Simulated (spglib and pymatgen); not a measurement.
Space group R-3m, hexagonal axes (No. 166); a = b = 3.2188 Å, c = 31.6501 Å, α = β = 90.00°, γ = 120.00°

| atom | site | symmetry | x | y | z |
|---|---|---|---|---|---|
| Zr | 3a | -3m | 0.0000 | 0.0000 | 0.0000 |
| Nb | 6c | 3m | 0.0000 | 0.0000 | 0.2483 |
| Nb | 3b | -3m | 0.0000 | 0.0000 | 0.5000 |
| C | 6c | 3m | 0.0000 | 0.0000 | 0.3777 |
| C | 6c | 3m | 0.0000 | 0.0000 | 0.1258 |

Problem. Generate every atomic position in the conventional cell.

Solution. 24 atoms, in fractional coordinates:

| atom | x | y | z |
|---|---|---|---|
| Zr | 0.0000 | 0.0000 | 0.0000 |
| Zr | 0.3333 | 0.6667 | 0.6667 |
| Zr | 0.6667 | 0.3333 | 0.3333 |
| Nb | 0.0000 | 0.0000 | 0.2483 |
| Nb | 0.0000 | 0.0000 | 0.7517 |
| Nb | 0.3333 | 0.6667 | 0.4184 |
| Nb | 0.3333 | 0.6667 | 0.9150 |
| Nb | 0.6667 | 0.3333 | 0.0850 |
| Nb | 0.6667 | 0.3333 | 0.5816 |
| Nb | 0.0000 | 0.0000 | 0.5000 |
| Nb | 0.3333 | 0.6667 | 0.1667 |
| Nb | 0.6667 | 0.3333 | 0.8333 |
| C | 0.0000 | 0.0000 | 0.3777 |
| C | 0.0000 | 0.0000 | 0.6223 |
| C | 0.3333 | 0.6667 | 0.0444 |
| C | 0.3333 | 0.6667 | 0.2890 |
| C | 0.6667 | 0.3333 | 0.7110 |
| C | 0.6667 | 0.3333 | 0.9556 |
| C | 0.0000 | 0.0000 | 0.1258 |
| C | 0.0000 | 0.0000 | 0.8742 |
| C | 0.3333 | 0.6667 | 0.5409 |
| C | 0.3333 | 0.6667 | 0.7925 |
| C | 0.6667 | 0.3333 | 0.2075 |
| C | 0.6667 | 0.3333 | 0.4591 |

The structure is the DFT-relaxed one (GGA, GGA+U or r2SCAN) of Materials Project entry mp-1215233. (spglib and pymatgen; tolerance 0.01 Å.)
